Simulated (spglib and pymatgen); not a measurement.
## La2Ga7Au: a form to analyse

Space group P4mm (No. 99); a = 4.4278 Å, b = 4.4278 Å, c = 10.4392 Å, α = 90.00°, β = 90.00°, γ = 90.00°

```json
[
 {"atom": "La", "site": "1a", "symmetry": "4mm", "x": "0.0000", "y": "0.0000", "z": "0.9960"},
 {"atom": "La", "site": "1b", "symmetry": "4mm", "x": "0.5000", "y": "0.5000", "z": "0.4920"},
 {"atom": "Ga", "site": "2c", "symmetry": "2mm.", "x": "0.0000", "y": "0.5000", "z": "0.2505"},
 {"atom": "Ga", "site": "2c", "symmetry": "2mm.", "x": "0.0000", "y": "0.5000", "z": "0.7494"},
 {"atom": "Ga", "site": "1a", "symmetry": "4mm", "x": "0.0000", "y": "0.0000", "z": "0.6197"},
 {"atom": "Ga", "site": "1a", "symmetry": "4mm", "x": "0.0000", "y": "0.0000", "z": "0.3828"},
 {"atom": "Ga", "site": "1b", "symmetry": "4mm", "x": "0.5000", "y": "0.5000", "z": "0.8849"},
 {"atom": "Au", "site": "1b", "symmetry": "4mm", "x": "0.5000", "y": "0.5000", "z": "0.1248"}
]
```

Q: List the strongest reflections for Cu Kα radiation (λ = 1.54184 Å).

A: Simulated powder pattern, Cu Kα, λ = 1.54184 Å (kinematic, ideal powder, no thermal factors, no anomalous dispersion; the 30 strongest lines at most, above 1 %, up to 2θ = 90°):

```tsv
2θ (°)	d (Å)	I/Imax (%)	hkl
8.47	10.439	24	(001)
16.99	5.220	3.8	(002)
20.05	4.428	7.5	(100)
21.80	4.076	9.4	(101)
26.40	3.377	7.1	(102)
28.51	3.131	33	(110)
29.79	2.999	6.3	(111)
32.73	2.736	90	(103)
33.37	2.685	100	(112)
38.69	2.327	3.3	(113)
40.11	2.248	2.9	(104)
40.76	2.214	79	(200)
45.23	2.005	25	(114)
48.19	1.888	36	(105)
49.21	1.851	2.8	(212)
53.22	1.721	45	(213)
59.00	1.565	26	(220)
60.92	1.521	14	(116)
64.90	1.437	29	(215)
66.81	1.400	6.0	(310)
69.13	1.359	10	(303)
69.51	1.352	23	(312)
72.43	1.305	6.6	(008)
77.34	1.234	9.5	(314)
79.53	1.205	8.2	(305)
79.59	1.204	3.3	(118)
83.47	1.158	13	(323)
86.59	1.124	17	(208)
88.28	1.107	8.6	(400)
89.94	1.091	9.7	(316)
```

The structure is the DFT-relaxed one (GGA, GGA+U or r2SCAN) of Materials Project entry mp-1223761. By spglib and pymatgen, symprec 0.01 Å.
